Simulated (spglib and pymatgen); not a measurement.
Simulated powder pattern, Cu Kα1, λ = 1.54056 Å (kinematic, ideal powder, no thermal factors, no anomalous dispersion; the 14 strongest lines at most, above 1 %, up to 2θ = 90°):

| 2θ (°) | I/Imax (%) |
|---|---|
| 16.66 | 100 |
| 21.39 | 28 |
| 21.73 | 24 |
| 24.51 | 10 |
| 26.16 | 22 |
| 28.18 | 12 |
| 28.26 | 48 |
| 28.96 | 30 |
| 33.68 | 16 |
| 33.94 | 9.8 |
| 38.74 | 12 |
| 41.71 | 13 |
| 44.29 | 8.8 |
| 56.39 | 8.1 |

Q: Pick the candidate that matches the pattern.
A. LiMoP2O7, P2₁ (No. 4), a = 5.0052 Å, b = 8.5974 Å, c = 7.1454 Å, α = γ = 90.00°, β = 108.71°
B. LiVP2O7, P2₁ (No. 4), a = 4.8987 Å, b = 8.3196 Å, c = 7.0473 Å, α = γ = 90.00°, β = 108.29°
C. LiFeP2O7, P2₁ (No. 4), a = 4.8276 Å, b = 8.0770 Å, c = 6.9616 Å, α = γ = 90.00°, β = 109.46°
D. LiFe(MoO4)2, P-1 (No. 2), a = 6.8680 Å, b = 7.2615 Å, c = 7.4881 Å, α = 91.02°, β = 110.18°, γ = 105.01°

A: A, LiMoP2O7, P2₁ (No. 4), a = 5.0052 Å, b = 8.5974 Å, c = 7.1454 Å, α = γ = 90.00°, β = 108.71°

Other candidates: LiVP2O7, DFT-relaxed, Materials Project mp-18911; LiFe(MoO4)2, DFT-relaxed, Materials Project mp-561087; LiFeP2O7, DFT-relaxed, Materials Project mp-19294.

The structure is the DFT-relaxed one (GGA, GGA+U or r2SCAN) of Materials Project entry mp-18987. Analysis: spglib and pymatgen, 0.01 Å.
